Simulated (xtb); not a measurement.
C4H11O2Si (SMILES [CH2][Si](C)(OC)OC), doublet, at a GFN2-xTB geometry. Base run: GFN2-xTB run with xtb.

Geometry (Å):
```xyz
18

C     -0.6584    -0.7343    -1.7760
Si    -0.1669    -0.3080    -0.0336
C     -0.0771    -1.8751     1.0490
O      1.2395     0.5317    -0.0013
C      2.4976     0.1311    -0.4534
O     -1.2508     0.6116     0.7490
C     -1.6152     1.9331     0.4732
H     -1.6880    -0.8354    -2.0721
H      0.0433    -1.0879    -2.5122
H      0.2612    -1.6309     2.0509
H      0.6167    -2.5940     0.6248
H     -1.0438    -2.3571     1.1313
H      2.7926    -0.8194    -0.0021
H      3.2165     0.9011    -0.1701
H      2.5025     0.0183    -1.5403
H     -2.1557     1.9919    -0.4747
H     -2.2640     2.2747     1.2807
H     -0.7352     2.5757     0.4162
```
Charge 0, spin multiplicity 2.
All else is at xtb's defaults.
Base energy -24.01584 Eh.

Each row names what was changed in the base input (with any setting that the change needs).

```
change               ΔE vs base (kJ/mol)  dipole (D)  G_solv (kcal/mol)  SCF cycles
-------------------  -------------------  ----------  -----------------  ----------
base                                0.00        1.56                  -          12
acc = 30                            0.00        1.56                  -           9
acc = 0.1                           0.00        1.56                  -          15
alpb = ether                       -28.3        1.71              -6.92          13
etemp = 10000                      -92.1        1.37                  -          13
acc = 1000                          0.01        1.56                  -           7
gbsa = acetonitrile               -20.33        1.74              -5.00          13
acc = 0.0001                        0.00        1.56                  -          22
```

ALPB and GBSA are two models with their own fitted parameters for each solvent, which aren't always the measured dielectric constant.
